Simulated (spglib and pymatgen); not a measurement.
# NiSe$_{2}$ in Pnnm

Space group Pnnm (No. 58); a = 4.8922 Å, b = 5.9887 Å, c = 3.6499 Å, α = 90.00°, β = 90.00°, γ = 90.00°

```json
[
 {"atom": "Ni", "site": "2a", "symmetry": "..2/m", "x": "0.0000", "y": "0.0000", "z": "0.0000"},
 {"atom": "Se", "site": "4g", "symmetry": "..m", "x": "0.2061", "y": "0.3769", "z": "0.0000"}
]
```

Q: Decompose the zone-centre vibrations into irreducible representations and say which are IR or Raman active.

A: Point group mmm, 6 atoms in the primitive cell, 18 modes. Γ = 2Ag + 2B1g + B2g + B3g + 2Au + 2B1u + 4B2u + 4B3u. Acoustic: B1u + B2u + B3u. IR active: B1u + 3B2u + 3B3u. Raman active: 2Ag + 2B1g + B2g + B3g. Silent: 2Au. (Labels as in phonopy's character tables, standard setting.)

The structure is the DFT-relaxed one (GGA, GGA+U or r2SCAN) of Materials Project entry mp-1071078. Analysis: spglib and pymatgen, 0.01 Å.
